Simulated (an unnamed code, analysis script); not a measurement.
# LaCo2P2: non-collinear orders, part 2 of 2

Aim: rank collinear and non-collinear patterns of moments in one cell of LaCo2P2.

unnamed code; PBE, PAW set soft_1.

So far, largest spin moment in the atom's sphere (μB): step 2 (starting state) 0.496.

## Step 4: Start: ferro

Level of this step: unnamed-code DFT on spinors from a typed pattern of moment directions; PBE, PAW set soft_1; PAW set soft_1 (unnamed code).

The parallel pattern comes first.

input.yaml

```yaml
crystal:
  lattice:
    - [-3.800378647, 3.800378647, 0.0]
    - [3.800378647, 3.800378647, 0.0]
    - [1.9001893235, -1.9001893235, -5.5070500327]
  atoms:
    - { symbol: La, position: [0.0, 0.0, 0.0] }
    - { symbol: La, position: [0.5, 0.5, 0.0] }
    - { symbol: Co, position: [0.0, 0.25, 0.5], spin: 0.51, spin_axis: [0.0, 0.0, 1.0] }
    - { symbol: Co, position: [0.5, 0.75, 0.5], spin: 0.51, spin_axis: [0.0, 0.0, 1.0] }
    - { symbol: Co, position: [0.5, 0.25, 0.5], spin: 0.51, spin_axis: [0.0, 0.0, 1.0] }
    - { symbol: Co, position: [0.0, 0.75, 0.5], spin: 0.51, spin_axis: [0.0, 0.0, 1.0] }
    - { symbol: P, position: [0.64965091, 0.0, 0.29930182] }
    - { symbol: P, position: [0.14965091, 0.5, 0.29930182] }
    - { symbol: P, position: [0.35034909, 0.0, 0.70069818] }
    - { symbol: P, position: [0.85034909, 0.5, 0.70069818] }
kpoints:
  mp_grid: { grid: [8, 7, 8] }
hamiltonian:
  xc: pbe
  pseudopotentials: { kind: paw, paw: { folder: soft_1 } }
scf:
  occupations: { method: fermi_dirac, width: 0.05 }
  max_iter: 120
  convergence: { dr2_threshold: 1.0e-08 }
  lower_state_search: "off"
basis:
  ecutwfc: 420.0
magnetization:
  noncollinear: true
```

Run with:

```console
$ dft run input.yaml --threads 2 --pin off --max-ram 5632MiB --backend cpu --events-out ev --progress --plain --runs-dir out
```

Numbers of over 12 decimals in the logs are rounded to 6 here.

What it wrote:

```text
[...]
Crystal: 10 atoms, lattice volume = 159.075 Å³
Basis set: ecut = 420 eV, 3111 PW (Γ)
Bands: 132, of which v1, the nominal top of the filled ones, is band 110 counted from 1 (109 counted from 0)
Symmetry: 16 space group operations + 16 with time reversal
Moments: of one size on atoms that these operations exchange, one fixing the others by the rotation that the starting moments gave each, and all in one plane where the starting moments lie in one or along one axis (crystal.symmetry.detect: false holds none)
k-points: 84 of 448
[...]
Starting moments: Σ|m| = 2.04 μB on 4 of 10 sites
[...]
SCF iter   1: F=—  HF=-36041.008323 eV  |F-HF|=—  |Δ(HF+E_count)|=         —  Δρ=1.73e-1  dr2=5.05e1  dr2_m=4.94e-1  ethr=3.10e-3  |M|=7.72e-1 ∫|m|=1.15e0 μB  |m|>n=0.0e0 m-floor=0.0e0 τ_xc=0.0e0  β_m=0.30  ⟨swp⟩=6.3  Hψ=45617  notcnv=0
[...]
spin=Noncollinear: Kerker preconditioning applied to the charge; magnetization (m_x, m_y, m_z) channels mix plain (no charge-response kernel on spin).
SCF iter   2: F=—  HF=-36040.232608 eV  |F-HF|=—  |Δ(HF+E_count)|=   7.76e-1  Δρ=1.71e-1  dr2=3.60e1  dr2_m=2.75e-1  ethr=3.10e-3  |M|=8.45e-1 ∫|m|=9.25e-1 μB  |m|>n=0.0e0 m-floor=0.0e0 τ_xc=0.0e0  β_m=0.30  ⟨swp⟩=7.1  Hψ=33692  notcnv=0  defer=9
[...]
SCF iter  18: F=-36038.061213 eV  HF=-36038.061213 eV  |F-HF|=7.71e-10  |Δ(HF+E_count)|=   1.09e-9  Δρ=8.04e-7  dr2=9.64e-10  dr2_m=1.70e-11  ethr=8.41e-12  |M|=2.08e0 ∫|m|=2.32e0 μB  |m|>n=0.0e0 m-floor=0.0e0 τ_xc=0.0e0  ⟨swp⟩=1.2  Hψ=26746  notcnv=0
SCF 1 converged in 18 iterations: F = -36038.061213 eV  dr2 = 9.64e-10
[...]
SCF converged after 18 iterations
Stability not checked: this state was not tested for a lower state beside it, because this non-collinear magnet's GGA is evaluated by the locally collinear projection, under which the energy is not smooth in the magnetisation (locally_collinear_gga; see scf.lower_state_search)
[...]
Magnetization: |M| = 2.0758 μB,  M = (+0.0000, +0.0000, +2.0758) μB
Absolute magnetization: 2.3208 μB (∫|m|, with the PAW one-centre terms)
Moment direction: held on its axis by an average over the rotations of spin about it
  site 0: m = (+0.0000, +0.0000, +0.0071) μB, |m| = 0.0071 μB  (R = 1.30 Å)
  site 1: m = (+0.0000, +0.0000, +0.0071) μB, |m| = 0.0071 μB  (R = 1.30 Å)
  site 2: m = (+0.0000, +0.0000, +0.5076) μB, |m| = 0.5076 μB  (R = 0.91 Å)
  site 3: m = (+0.0000, +0.0000, +0.5076) μB, |m| = 0.5076 μB  (R = 0.91 Å)
  site 4: m = (+0.0000, +0.0000, +0.5076) μB, |m| = 0.5076 μB  (R = 0.91 Å)
  site 5: m = (+0.0000, +0.0000, +0.5076) μB, |m| = 0.5076 μB  (R = 0.91 Å)
  site 6: m = (+0.0000, +0.0000, +0.0063) μB, |m| = 0.0063 μB  (R = 0.91 Å)
  site 7: m = (+0.0000, +0.0000, +0.0063) μB, |m| = 0.0063 μB  (R = 0.91 Å)
  site 8: m = (+0.0000, +0.0000, +0.0063) μB, |m| = 0.0063 μB  (R = 0.91 Å)
  site 9: m = (+0.0000, +0.0000, +0.0063) μB, |m| = 0.0063 μB  (R = 0.91 Å)
Free energy (F): -36038.061213 eV
[...]
Internal energy: -36038.007476 eV  (E = F + TS)
E sigma→0 (E₀):  -36038.034344 eV
Entropy (-TS):   -0.053737 eV (-5.374 meV/atom)
Fermi energy:    14.345805 eV
[...]
```

It took 7.8 min on 2 threads of Arm Neoverse V1, shared host; peak memory 2.6 GiB.

It ends ferromagnetic; the largest site carries 0.508 μB.

Spin moment in the atom's sphere by atom:

```
atom  x (μB)  y (μB)  z (μB)   size
 La1   0.000   0.000   0.007  0.007
 La2   0.000   0.000   0.007  0.007
 Co3   0.000   0.000   0.508  0.508
 Co4   0.000   0.000   0.508  0.508
 Co5   0.000   0.000   0.508  0.508
 Co6   0.000   0.000   0.508  0.508
  P7   0.000   0.000   0.006  0.006
  P8   0.000   0.000   0.006  0.006
  P9   0.000   0.000   0.006  0.006
 P10   0.000   0.000   0.006  0.006
```

## Step 5: Start: collinear +-+-

A symmetric pattern; a run keeps it where it is stationary.

input.yaml, the sections that differ from step 4:

```yaml
crystal:
  lattice:
    - [-3.800378647, 3.800378647, 0.0]
    - [3.800378647, 3.800378647, 0.0]
    - [1.9001893235, -1.9001893235, -5.5070500327]
  atoms:
    - { symbol: La, position: [0.0, 0.0, 0.0] }
    - { symbol: La, position: [0.5, 0.5, 0.0] }
    - { symbol: Co, position: [0.0, 0.25, 0.5], spin: 0.51, spin_axis: [0.0, 0.0, 1.0] }
    - { symbol: Co, position: [0.5, 0.75, 0.5], spin: 0.51, spin_axis: [0.0, 0.0, -1.0] }
    - { symbol: Co, position: [0.5, 0.25, 0.5], spin: 0.51, spin_axis: [0.0, 0.0, 1.0] }
    - { symbol: Co, position: [0.0, 0.75, 0.5], spin: 0.51, spin_axis: [0.0, 0.0, -1.0] }
    - { symbol: P, position: [0.64965091, 0.0, 0.29930182] }
    - { symbol: P, position: [0.14965091, 0.5, 0.29930182] }
    - { symbol: P, position: [0.35034909, 0.0, 0.70069818] }
    - { symbol: P, position: [0.85034909, 0.5, 0.70069818] }
output:
  write_density: true
  write_potential: true
  elf: true
  volumetric_format: npy
# kpoints, hamiltonian, scf, basis, magnetization: as in step 4
```

What it wrote:

```text
[...]
Crystal: 10 atoms, lattice volume = 159.075 Å³
Basis set: ecut = 420 eV, 3111 PW (Γ)
Bands: 132, of which v1, the nominal top of the filled ones, is band 110 counted from 1 (109 counted from 0)
Symmetry: 16 space group operations + 16 with time reversal
[...]
k-points: 84 of 448
[...]
Starting moments: Σ|m| = 2.04 μB on 4 of 10 sites
[...]
k-point 0: bands = [... 106 lower, 13.4054, 13.4054, 13.6620, 13.6620, 13.8412, 13.8412, 14.4037, 14.4037, ... 18 higher]
  k-point 1: bands = [... 106 lower, 13.4392, 13.4392, 13.8089, 13.8089, 13.8784, 13.8784, 14.3970, 14.3970, ... 18 higher]
  k-point 2: bands = [... 106 lower, 13.5347, 13.5347, 13.8458, 13.8458, 14.2249, 14.2249, 14.3751, 14.3751, ... 18 higher]
  k-point 83: bands = [... 106 lower, 14.0517, 14.0517, 14.5558, 14.5558, 14.6623, 14.6623, 15.1762, 15.1762, ... 18 higher]
[key lines of the parts left out:]
SCF converged after 21 iterations
Magnetization: |M| = 0.0000 μB,  M = (+0.0000, +0.0000, -0.0000) μB
Free energy (F): -36037.979102 eV
Fermi energy:    14.378484 eV
```

It took 9.9 min on 2 threads; peak memory 2.6 GiB.

It ends antiferromagnetic; the largest site carries 0.354 μB.

Spin moment in the atom's sphere by atom:

| atom | x (μB) | y (μB) | z (μB) | size |
| --- | --- | --- | --- | --- |
| La1 | 0.000 | 0.000 | 0.000 | 0.000 |
| La2 | 0.000 | 0.000 | 0.000 | 0.000 |
| Co3 | 0.000 | 0.000 | 0.354 | 0.354 |
| Co4 | 0.000 | 0.000 | -0.354 | 0.354 |
| Co5 | 0.000 | 0.000 | 0.354 | 0.354 |
| Co6 | 0.000 | 0.000 | -0.354 | 0.354 |
| P7 | 0.000 | 0.000 | 0.000 | 0.000 |
| P8 | 0.000 | 0.000 | 0.000 | 0.000 |
| P9 | 0.000 | 0.000 | 0.000 | 0.000 |
| P10 | 0.000 | 0.000 | 0.000 | 0.000 |

## Step 6: Start: 90 degrees in a plane

input.yaml, the sections that differ from step 5:

```yaml
crystal:
  lattice:
    - [-3.800378647, 3.800378647, 0.0]
    - [3.800378647, 3.800378647, 0.0]
    - [1.9001893235, -1.9001893235, -5.5070500327]
  atoms:
    - { symbol: La, position: [0.0, 0.0, 0.0] }
    - { symbol: La, position: [0.5, 0.5, 0.0] }
    - { symbol: Co, position: [0.0, 0.25, 0.5], spin: 0.51, spin_axis: [1.0, 0.0, 0.0] }
    - { symbol: Co, position: [0.5, 0.75, 0.5], spin: 0.51, spin_axis: [0.0, 1.0, 0.0] }
    - { symbol: Co, position: [0.5, 0.25, 0.5], spin: 0.51, spin_axis: [-1.0, 0.0, 0.0] }
    - { symbol: Co, position: [0.0, 0.75, 0.5], spin: 0.51, spin_axis: [0.0, -1.0, 0.0] }
    - { symbol: P, position: [0.64965091, 0.0, 0.29930182] }
    - { symbol: P, position: [0.14965091, 0.5, 0.29930182] }
    - { symbol: P, position: [0.35034909, 0.0, 0.70069818] }
    - { symbol: P, position: [0.85034909, 0.5, 0.70069818] }
# kpoints, hamiltonian, scf, basis, magnetization: as in step 5
# output: removed
```

What it wrote:

```text
[...]
Crystal: 10 atoms, lattice volume = 159.075 Å³
Basis set: ecut = 420 eV, 3111 PW (Γ)
Bands: 132, of which v1, the nominal top of the filled ones, is band 110 counted from 1 (109 counted from 0)
Symmetry: 16 space group operations + 16 with time reversal
[...]
k-points: 84 of 448
[...]
Starting moments: Σ|m| = 2.04 μB on 4 of 10 sites
[...]
site 7: m = (-0.0000, +0.0000, +0.0000) μB, |m| = 0.0000 μB  (R = 0.91 Å)
  site 8: m = (-0.0000, +0.0000, -0.0000) μB, |m| = 0.0000 μB  (R = 0.91 Å)
  site 9: m = (+0.0000, +0.0000, +0.0000) μB, |m| = 0.0000 μB  (R = 0.91 Å)
Free energy (F): -36037.980822 eV
[...]
Internal energy: -36037.909669 eV  (E = F + TS)
E sigma→0 (E₀):  -36037.945246 eV
Entropy (-TS):   -0.071154 eV (-7.115 meV/atom)
Fermi energy:    14.377152 eV
[...]
[key lines of the parts left out:]
SCF converged after 23 iterations
Magnetization: |M| = 0.0000 μB,  M = (-0.0000, +0.0000, -0.0000) μB
```

It took 9.9 min on 2 threads; peak memory 2.7 GiB.

It ends antiferromagnetic; the largest site carries 0.357 μB.

Spin moment in the atom's sphere by atom:

| atom | x (μB) | y (μB) | z (μB) | size |
| --- | --- | --- | --- | --- |
| La1 | 0.000 | 0.000 | 0.000 | 0.000 |
| La2 | 0.000 | 0.000 | 0.000 | 0.000 |
| Co3 | 0.253 | -0.253 | 0.000 | 0.357 |
| Co4 | -0.253 | 0.253 | 0.000 | 0.357 |
| Co5 | -0.253 | 0.253 | 0.000 | 0.357 |
| Co6 | 0.253 | -0.253 | 0.000 | 0.357 |
| P7 | 0.000 | 0.000 | 0.000 | 0.000 |
| P8 | 0.000 | 0.000 | 0.000 | 0.000 |
| P9 | 0.000 | 0.000 | 0.000 | 0.000 |
| P10 | 0.000 | 0.000 | 0.000 | 0.000 |

## Step 7: Start: collinear ++--

input.yaml, the sections that differ from step 6:

```yaml
crystal:
  lattice:
    - [-3.800378647, 3.800378647, 0.0]
    - [3.800378647, 3.800378647, 0.0]
    - [1.9001893235, -1.9001893235, -5.5070500327]
  atoms:
    - { symbol: La, position: [0.0, 0.0, 0.0] }
    - { symbol: La, position: [0.5, 0.5, 0.0] }
    - { symbol: Co, position: [0.0, 0.25, 0.5], spin: 0.51, spin_axis: [0.0, 0.0, 1.0] }
    - { symbol: Co, position: [0.5, 0.75, 0.5], spin: 0.51, spin_axis: [0.0, 0.0, 1.0] }
    - { symbol: Co, position: [0.5, 0.25, 0.5], spin: 0.51, spin_axis: [0.0, 0.0, -1.0] }
    - { symbol: Co, position: [0.0, 0.75, 0.5], spin: 0.51, spin_axis: [0.0, 0.0, -1.0] }
    - { symbol: P, position: [0.64965091, 0.0, 0.29930182] }
    - { symbol: P, position: [0.14965091, 0.5, 0.29930182] }
    - { symbol: P, position: [0.35034909, 0.0, 0.70069818] }
    - { symbol: P, position: [0.85034909, 0.5, 0.70069818] }
# kpoints, hamiltonian, scf, basis, magnetization: as in step 6
```

What it wrote:

```text
[...]
Crystal: 10 atoms, lattice volume = 159.075 Å³
Basis set: ecut = 420 eV, 3111 PW (Γ)
Bands: 132, of which v1, the nominal top of the filled ones, is band 110 counted from 1 (109 counted from 0)
Symmetry: 16 space group operations + 16 with time reversal
[...]
k-points: 84 of 448
[...]
Starting moments: Σ|m| = 2.04 μB on 4 of 10 sites
[...]
site 7: m = (+0.0000, +0.0000, -0.0000) μB, |m| = 0.0000 μB  (R = 0.91 Å)
  site 8: m = (+0.0000, +0.0000, -0.0000) μB, |m| = 0.0000 μB  (R = 0.91 Å)
  site 9: m = (+0.0000, +0.0000, -0.0000) μB, |m| = 0.0000 μB  (R = 0.91 Å)
Free energy (F): -36037.942568 eV
[...]
Internal energy: -36037.843924 eV  (E = F + TS)
E sigma→0 (E₀):  -36037.893246 eV
Entropy (-TS):   -0.098644 eV (-9.864 meV/atom)
Fermi energy:    14.385831 eV
[...]
[key lines of the parts left out:]
SCF converged after 20 iterations
Magnetization: |M| = 0.0000 μB,  M = (+0.0000, +0.0000, -0.0000) μB
```

Elapsed: 7.8 min, on 2 threads; peak memory 2.6 GiB.

It ends non-magnetic; the largest site carries 0 μB.

The spin moment in the atom's sphere vanishes on all atoms.

## Step 8: Start: tetrahedral

input.yaml, the sections that differ from step 7:

```yaml
crystal:
  lattice:
    - [-3.800378647, 3.800378647, 0.0]
    - [3.800378647, 3.800378647, 0.0]
    - [1.9001893235, -1.9001893235, -5.5070500327]
  atoms:
    - { symbol: La, position: [0.0, 0.0, 0.0] }
    - { symbol: La, position: [0.5, 0.5, 0.0] }
    - { symbol: Co, position: [0.0, 0.25, 0.5], spin: 0.51, spin_axis: [0.57735, 0.57735, 0.57735] }
    - { symbol: Co, position: [0.5, 0.75, 0.5], spin: 0.51, spin_axis: [0.57735, -0.57735, -0.57735] }
    - { symbol: Co, position: [0.5, 0.25, 0.5], spin: 0.51, spin_axis: [-0.57735, 0.57735, -0.57735] }
    - { symbol: Co, position: [0.0, 0.75, 0.5], spin: 0.51, spin_axis: [-0.57735, -0.57735, 0.57735] }
    - { symbol: P, position: [0.64965091, 0.0, 0.29930182] }
    - { symbol: P, position: [0.14965091, 0.5, 0.29930182] }
    - { symbol: P, position: [0.35034909, 0.0, 0.70069818] }
    - { symbol: P, position: [0.85034909, 0.5, 0.70069818] }
# kpoints, hamiltonian, scf, basis, magnetization: as in step 7
```

What it wrote:

```text
[...]
Crystal: 10 atoms, lattice volume = 159.075 Å³
Basis set: ecut = 420 eV, 3111 PW (Γ)
Bands: 132, of which v1, the nominal top of the filled ones, is band 110 counted from 1 (109 counted from 0)
Symmetry: 16 space group operations
[...]
k-points: 84 of 448
[...]
Starting moments: Σ|m| = 2.04 μB on 4 of 10 sites
[...]
site 7: m = (-0.0000, -0.0000, -0.0000) μB, |m| = 0.0000 μB  (R = 0.91 Å)
  site 8: m = (-0.0000, -0.0000, +0.0000) μB, |m| = 0.0000 μB  (R = 0.91 Å)
  site 9: m = (-0.0000, +0.0000, +0.0000) μB, |m| = 0.0000 μB  (R = 0.91 Å)
Free energy (F): -36037.993762 eV
[...]
Internal energy: -36037.934336 eV  (E = F + TS)
E sigma→0 (E₀):  -36037.964049 eV
Entropy (-TS):   -0.059426 eV (-5.943 meV/atom)
Fermi energy:    14.377751 eV
[...]
[key lines of the parts left out:]
SCF converged after 23 iterations
Magnetization: |M| = 0.0000 μB,  M = (-0.0000, +0.0000, +0.0000) μB
```

Elapsed: 9.4 min, on 2 threads; peak memory 2.7 GiB.

It ends coplanar compensated; the largest site carries 0.411 μB.

## Step 9: Start: random 1

Random directions favour no pattern, so the moments can find one that was not thought of.

input.yaml, the sections that differ from step 8:

```yaml
crystal:
  lattice:
    - [-3.800378647, 3.800378647, 0.0]
    - [3.800378647, 3.800378647, 0.0]
    - [1.9001893235, -1.9001893235, -5.5070500327]
  atoms:
    - { symbol: La, position: [0.0, 0.0, 0.0] }
    - { symbol: La, position: [0.5, 0.5, 0.0] }
    - { symbol: Co, position: [0.0, 0.25, 0.5], spin: 0.51, spin_axis: [-0.879947, 0.335791, 0.336061] }
    - { symbol: Co, position: [0.5, 0.75, 0.5], spin: 0.51, spin_axis: [0.504432, -0.117786, 0.85538] }
    - { symbol: Co, position: [0.5, 0.25, 0.5], spin: 0.51, spin_axis: [0.469834, -0.419747, -0.776574] }
    - { symbol: Co, position: [0.0, 0.75, 0.5], spin: 0.51, spin_axis: [-0.817681, 0.141771, -0.557941] }
    - { symbol: P, position: [0.64965091, 0.0, 0.29930182] }
    - { symbol: P, position: [0.14965091, 0.5, 0.29930182] }
    - { symbol: P, position: [0.35034909, 0.0, 0.70069818] }
    - { symbol: P, position: [0.85034909, 0.5, 0.70069818] }
# kpoints, hamiltonian, scf, basis, magnetization: as in step 8
```

What it wrote:

```text
[...]
Crystal: 10 atoms, lattice volume = 159.075 Å³
Basis set: ecut = 420 eV, 3111 PW (Γ)
Bands: 132, of which v1, the nominal top of the filled ones, is band 110 counted from 1 (109 counted from 0)
Symmetry: 4 space group operations
[...]
k-points: 123 of 448
[...]
Starting moments: Σ|m| = 2.04 μB on 4 of 10 sites
[...]
site 7: m = (-0.0047, -0.0041, -0.0009) μB, |m| = 0.0063 μB  (R = 0.91 Å)
  site 8: m = (-0.0047, -0.0041, -0.0009) μB, |m| = 0.0063 μB  (R = 0.91 Å)
  site 9: m = (-0.0047, -0.0041, -0.0009) μB, |m| = 0.0063 μB  (R = 0.91 Å)
Free energy (F): -36038.061213 eV
[...]
Internal energy: -36038.007476 eV  (E = F + TS)
E sigma→0 (E₀):  -36038.034344 eV
Entropy (-TS):   -0.053737 eV (-5.374 meV/atom)
Fermi energy:    14.345804 eV
[...]
[key lines of the parts left out:]
SCF converged after 49 iterations
Magnetization: |M| = 2.0758 μB,  M = (-1.5479, -1.3535, -0.2846) μB
```

Wall time 29 min (2 threads); peak memory 3.5 GiB.

It ends ferromagnetic; the largest site carries 0.508 μB.

## Step 10: Another try

A test of how the program answers to a changed input.

input.yaml, as its differences from that of step 9:

```diff
@@ -23,3 +23,3 @@
   occupations: { method: fermi_dirac, width: 0.05 }
-  max_iter: 120
+  max_iter: 50
   convergence: { dr2_threshold: 1.0e-08 }
@@ -30 +30,3 @@
   noncollinear: true
+  initial_magnetization: 2.0
+  spin_locking: { lock_magnetization: hard }
```

Run with:

```console
$ dft run input.yaml --threads 4 --pin off --max-ram 11264MiB --backend cpu --events-out ev --progress --plain --runs-dir out
```

What it wrote:

```text
Error: 2 input errors — fix all and re-run
  1. inconsistent input (magnetization.initial_magnetization, magnetization.noncollinear): a scalar total moment does not define a direction under noncollinear: true — seed per-atom `spin:`/`spin_axis:` or `per_species` instead
  2. inconsistent input (magnetization.spin_locking.lock_magnetization, magnetization.noncollinear): is not supported with noncollinear: true — a scalar total-moment target does not define a direction; lock the per-atom seeds with lock_spins (vector lock) or lock_directions (direction lock) instead
```

The job ended after 0.03 s (4 threads; peak memory 0.032 GiB).

The run ended with an error.

The program's message: “Error: 2 input errors — fix all and re-run”

The change that led to it: magnetization.

## Step 11: The textures side by side

The last two columns average e·e over the pairs of the two nearest shells of magnetic atoms: 1 is parallel, −1 opposed.

The states reached:

| start | final state | energy (meV/magnetic atom) | net moment (μB/cell) | mean moment (μB) | least moment (μB) | typed angles to the first (deg) | final angles to the first (deg) | triple product of the first three | mean cosine, nearest magnetic neighbours | second shell |
| --- | --- | --- | --- | --- | --- | --- | --- | --- | --- | --- |
| ferro | ferromagnetic | 0 | 2.076 | 0.5076 | 0.5076 | 0 0 0 | 0 0 0 | 0 | 1 | 1 |
| collinear +-+- | antiferromagnetic | 20.53 | 0 | 0.354 | 0.354 | 180 0 180 | 180 0 180 | 0 | 0 | -1 |
| 90 degrees in a plane | antiferromagnetic | 20.1 | 0 | 0.3575 | 0.3575 | 90 180 90 | 180 180 0 | 0 | 0 | -1 |
| collinear ++-- | non-magnetic | 29.66 | 0 | 0 | 0 | 0 180 180 | - | - | - | - |
| tetrahedral | coplanar compensated | 16.86 | 0 | 0.4114 | 0.4114 | 109 109 109 | 180 92 88 | 0 | 0 | -1 |
| random 1 | ferromagnetic | 0 | 2.076 | 0.5076 | 0.5076 | 101 145 55 | 0 0 0 | 0 | 1 | 1 |

## Step 12: Results

| Property | Result |
| --- | --- |
| lowest state found | ferromagnetic |
| mean cosine between nearest magnetic neighbours there | 1.0 |
| net moment of the lowest state | 2.08 μB a cell |
| mean moment in the lowest state | 0.508 μB |

The lowest state found is ferromagnetic, reached from the start «ferro», 16.9 meV a magnetic atom under the next one (coplanar compensated). 2 of the 6 converged starts end within 0.1 meV of the lowest. 3 starts left the typed angles, so their energies belong to the state reached. 1 of the starts lose their moments altogether. Without spin–orbit coupling only the angles between moments count. Only the listed patterns were tried. The 6 spinor runs took 74 min of wall time, added up. Computed site moments are spin alone, inside a sphere; measured ones hold the orbital part and are lowered by fluctuations. Energies are free energies at a smearing of 0.05 eV, and with partly filled levels differences shift, at times strongly, as the smearing goes to zero. In doubt: the program's search for lower states was switched off, so a lower magnetic state than those reached may exist.

Calculation against experiment:

```
        quantity  measured  PBE, PAW set soft_1
moment (Co) (μB)      0.44       0.51 (+15.4 %)
```

Measured values from arxiv:2107.02560 (2021).

Verdict: The moment is off by +15.4 %. No cell relaxation is part of this session.

[Logs and program files are shortened in this print: banners, set-up blocks, solver, clock and traceback lines can be left out without a mark of their own.]

[Logs are printed without paths, hosts, clocks, repeated set-up lines and the standing remarks that a program may print on its own settings, such as how far it seeks lower states.]

[Hosts, paths, dates, database ids (printed as entryN), source tags and the programs' standing remarks are cut or masked in the printed files.]
